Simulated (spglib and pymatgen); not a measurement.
Space group Cmc2₁ (No. 36); a = 25.3549 Å, b = 5.4940 Å, c = 5.5564 Å, α = β = γ = 90.00°

| atom | site | symmetry | x | y | z |
|---|---|---|---|---|---|
| Ca | 4a | m.. | 0.0000 | 0.2446 | 0.0007 |
| Ta | 8b | 1 | 0.0811 | 0.2521 | 0.4657 |
| Bi | 8b | 1 | 0.1992 | 0.2178 | 0.0428 |
| O | 8b | 1 | 0.1536 | 0.1677 | 0.4482 |
| O | 8b | 1 | 0.0859 | 0.4528 | 0.1553 |
| O | 4a | m.. | 0.0000 | 0.3278 | 0.4273 |
| O | 8b | 1 | 0.2495 | 0.4872 | 0.2671 |
| O | 8b | 1 | 0.0612 | 0.0360 | 0.7320 |

**Question.** List the strongest reflections for Cu Kα radiation (λ = 1.54184 Å).

**Answer.** Simulated powder pattern, Cu Kα, λ = 1.54184 Å (kinematic, ideal powder, no thermal factors, no anomalous dispersion; the 30 strongest lines at most, above 1 %, up to 2θ = 90°):

```
2θ (°)   d (Å)  I/Imax (%)       hkl
------  ------  ----------  --------
6.97    12.677         7.2     (200)
21.02    4.226         5.4     (600)
23.03    3.861          15     (111)
25.11    3.546          24     (311)
28.16    3.169          14     (800)
28.85    3.095         100     (511)
32.22    2.778          18     (002)
32.60    2.747          19     (020)
33.01    2.714         4.0     (202)
35.40    2.535         8.6  (10 0 0)
39.43    2.285         3.6     (911)
43.31    2.089         7.0     (802)
43.60    2.076         7.6     (820)
46.49    1.953          17     (022)
47.07    1.931         3.8     (222)
48.62    1.873         8.2  (10 0 2)
48.88    1.863         8.3  (10 2 0)
51.54    1.773         4.1     (622)
52.25    1.751         4.8     (113)
52.44    1.745          17  (13 1 1)
55.24    1.663         6.3     (822)
55.40    1.659          11     (513)
55.88    1.645          15     (531)
58.43    1.579         5.0     (713)
59.60    1.551         3.7  (15 1 1)
59.76    1.547         5.8  (10 2 2)
72.44    1.305         3.8  (13 1 3)
72.87    1.298         5.2  (13 3 1)
75.35    1.261         3.6     (533)
84.87    1.143         3.5  (18 2 2)
```

Structure: Materials Project mp-556697, relaxed with DFT. Worked out with spglib and pymatgen to 0.01 Å.
